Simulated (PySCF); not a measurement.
Gas-phase reaction: 3 PO2 + 2 H2 ⇌ 2 HPO3 + PH2

Energies from PySCF, thermal terms from the rigid-rotor harmonic-oscillator model, ideal gas at 1 bar. † marks an energy on the PBE0/def2-TZVP geometry and frequencies. MP2 and CCSD(T) freeze the core. Open shells (unrestricted): PO2 (multiplicity 2), PH2 (multiplicity 2); the rest are closed-shell singlets. HPO3, PH2: computed as isolated molecules; such fragments, hydroxides, amides, oligomers or adducts are transient or little studied in the gas. MP2 isn't extrapolated to the basis-set limit; its ΔH°(298 K) is -394.9 kJ in def2-SVP and -399.7 kJ in def2-TZVPP. CCSD(T) isn't extrapolated to the basis-set limit; its ΔH°(298 K) is -398.1 kJ in def2-SVP and -408.2 kJ in def2-TZVPP. The harmonic model lacks anharmonicity and excited electronic states, which grow with temperature; levels with a mode under 35 cm⁻¹ are left out. Internal rotation in HPO3 is treated as a harmonic vibration of one conformer, which makes the entropy rough.

ΔH° and ΔS° at 298 K: BLYP/def2-TZVP† -272 kJ, -253 J/K; CCSD(T)/def2-SVP† -398 kJ, -253 J/K; MP2/def2-SVP† -395 kJ, -253 J/K; MP2/def2-TZVPP† -400 kJ, -253 J/K.

Task: With the heat capacities included, give log10 K (1 bar) at 1000, 1400, 1600, 2000, 2500 K from BLYP/def2-TZVP†, CCSD(T)/def2-SVP†, MP2/def2-SVP†, MP2/def2-TZVPP†.

Result: 
```tsv
T (K)	BLYP/def2-TZVP†	CCSD(T)/def2-SVP†	MP2/def2-SVP†	MP2/def2-TZVPP†
1000	0.7	7.3	7.1	7.3
1400	-3.4	1.3	1.2	1.4
1600	-4.6	-0.5	-0.6	-0.5
2000	-6.3	-3.0	-3.1	-3.0
2500	-7.6	-5.0	-5.1	-5.0
```
